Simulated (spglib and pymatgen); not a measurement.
## Na$_{3}$InCl$_{6}$: a form to analyse

Space group P-31c (No. 163); a = b = 6.892 Å, c = 12.395 Å, α = β = 90.00°, γ = 120.00°

```json
[
 {"atom": "Na", "site": "4f", "symmetry": "3..", "x": "0.3333", "y": "0.6667", "z": "0.0394"},
 {"atom": "Na", "site": "2a", "symmetry": "3.2", "x": "0.0000", "y": "0.0000", "z": "0.2500"},
 {"atom": "In", "site": "2d", "symmetry": "3.2", "x": "0.6667", "y": "0.3333", "z": "0.2500"},
 {"atom": "Cl", "site": "12i", "symmetry": "1", "x": "0.3630", "y": "0.0461", "z": "0.1283"}
]
```

Problem. List the spots of the zero-order Laue zone for the beam along [211].

Solution. one of each Friedel pair, out to 0.73 1/Å (kinematic intensities, thin crystal, no double diffraction; above 0.5 % of the strongest):

```tsv
hkl	g (1/Å)	d (Å)	I (%)
1 -1 -1	0.186	5.378	80
0 1 -1	0.186	5.378	80
1 0 -2	0.233	4.299	1.1
1 -2 0	0.290	3.446	10
2 -3 -1	0.451	2.220	1.6
1 -3 1	0.451	2.220	48
2 0 -4	0.465	2.150	4.0
3 -2 -4	0.548	1.824	7.5
1 2 -4	0.548	1.824	6.6
2 -4 0	0.580	1.723	7.0
2 1 -5	0.599	1.669	27
3 -4 -2	0.625	1.599	0.7
1 -4 2	0.625	1.599	0.5
3 0 -6	0.698	1.433	11
4 -3 -5	0.726	1.377	0.6
1 3 -5	0.726	1.377	6.5
```

Structure: Materials Project mp-23503, relaxed with DFT. Worked out with spglib and pymatgen to 0.01 Å.
